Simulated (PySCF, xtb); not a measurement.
B(AsH2)(OMe)2 (C2H8AsBO2), SMILES B(OC)(OC)[AsH2].

Geometry optimised at r2SCAN-D4/def2-SVP. Other conformers were not sampled.

Computed with C-PCM-ωB97X/def2-SVP in PySCF.

The values are the electrostatic part of the solvation free energy, E(continuum) − E(gas) at the gas-phase geometry, in a cavity of scaled van der Waals radii (PySCF's table); cavitation and dispersion terms are not included. In vacuum the orbital gap is 12.02 eV. The dipole moment in vacuum is 2.21 D.

**Question.** Estimate the values in water (ε = 78.36), chloroform (ε = 4.71), acetonitrile (ε = 35.69). (An estimate is asked for; the answer gives what the named calculation found.)

**Answer.** 
```
solvent           ε  ΔG(elec) (kcal/mol)  dipole (D)  gap (eV)
------------  -----  -------------------  ----------  --------
water         78.36                 -3.6        2.74     12.17
chloroform     4.71                 -2.8        2.61     12.14
acetonitrile  35.69                 -3.6        2.73     12.17
```

For comparison, GFN2-xTB/ALPB(water) (xtb, at the GFN2-xTB geometry, all terms of that model) gives -2.4 kcal/mol.
